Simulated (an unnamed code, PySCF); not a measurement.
ReO3Cl, SMILES [O]=[Re](=[O])(=[O])[Cl], multiplicity 1. Atoms are numbered in the order given.

```xyz
5

Re     0.0000    -0.0001    -0.1893
O     -1.3867     0.8006    -0.7694
O      1.3867     0.8006    -0.7694
O      0.0000    -1.6013    -0.7695
Cl     0.0000     0.0001     2.0745
```
Charge 0, spin multiplicity 1.

Geometry: B3LYP-D3(BJ)/def2-SVP. The multiplicity is an assumed one; no other spin state was optimised. The isomer is the one that the SMILES or the coordinates give; other isomers of the formula were not compared. The def2 effective core potentials stand for the cores of Re; spin–orbit coupling is left out.

Two levels are set side by side: PBE-D3(BJ)/def2-SVP (unnamed code) and B3LYP-D3(BJ)/def2-SVP (unnamed code). Each level has its own optimised geometry; the coordinates shown are those of the second. Frequencies come from the Hessian of PySCF at each geometry. Differences are taken from unrounded values.

```json
[
 {"quantity": "mean bond length (Å)", "B3LYP-D3(BJ)": "1.843"},
 {"quantity": "bond Re1–O2 (Å)", "B3LYP-D3(BJ)": "1.703"},
 {"quantity": "bond Re1–O3 (Å)", "B3LYP-D3(BJ)": "1.703"},
 {"quantity": "bond Re1–O4 (Å)", "B3LYP-D3(BJ)": "1.703"},
 {"quantity": "bond Re1–Cl5 (Å)", "B3LYP-D3(BJ)": "2.264"},
 {"quantity": "highest harmonic wavenumber (cm⁻¹)", "B3LYP-D3(BJ)": "1042"},
 {"quantity": "mean harmonic wavenumber (cm⁻¹)", "B3LYP-D3(BJ)": "538"},
 {"quantity": "zero-point energy (kcal/mol)", "B3LYP-D3(BJ)": "6.92"}
]
```

Question: What does PBE-D3(BJ) give, and how far is it from B3LYP-D3(BJ)? (Estimate from the structure and the level; the computed values follow.)

Answer: 
| quantity | PBE-D3(BJ) | PBE-D3(BJ) minus B3LYP-D3(BJ) |
|---|---|---|
| mean bond length (Å) | 1.852 | 0.009 |
| bond Re1–O2 (Å) | 1.715 | 0.012 |
| bond Re1–O3 (Å) | 1.715 | 0.012 |
| bond Re1–O4 (Å) | 1.715 | 0.012 |
| bond Re1–Cl5 (Å) | 2.263 | -0.001 |
| highest harmonic wavenumber (cm⁻¹) | 998 | -43 |
| mean harmonic wavenumber (cm⁻¹) | 520 | -18 |
| zero-point energy (kcal/mol) | 6.69 | -0.23 |

GGA bonds tend to be longer and softer than those of functionals with exact exchange. Differences between two approximate levels are no errors against the true value.
